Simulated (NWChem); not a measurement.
Isomers of C$_{2}$H$_{6}$O$_{2}$Si, each optimised at PBE0/def2-SVP with NWChem, gas phase unless a solvent is named. Flexible species stand in one conformer each, which need not be the lowest. Low-valent species are run as closed-shell singlets; no triplet was tried in these runs. Relative energies count from the lowest isomer at each level and are electronic, without zero-point energy, on those geometries.

A: O=C[Si@@H](C)O
B: CO[Si]OC
C: [SiH3]OC(C)=O
D: [SiH3]C1OCO1

```json
[
 {"quantity": "relative energy, B3LYP/def2-SVP (kcal/mol)", "A": "13.6", "B": "11.2", "C": "0.0", "D": "77.5"},
 {"quantity": "relative energy, M06-2X/def2-SVP (kcal/mol)", "A": "12.9", "B": "9.8", "C": "0.0", "D": "76.0"},
 {"quantity": "relative energy, CAM-B3LYP/def2-SVP (kcal/mol)", "A": "14.7", "B": "11.4", "C": "0.0", "D": "76.5"},
 {"quantity": "dipole (D), PBE0/def2-SVP", "A": "2.36", "B": "1.76", "C": "1.63", "D": "0.22"},
 {"quantity": "SMD solvation free energy in toluene, PBE0/def2-SVP (kcal/mol)", "A": "-2.9", "B": "-2.2", "C": "-3.3", "D": "-2.5"}
]
```
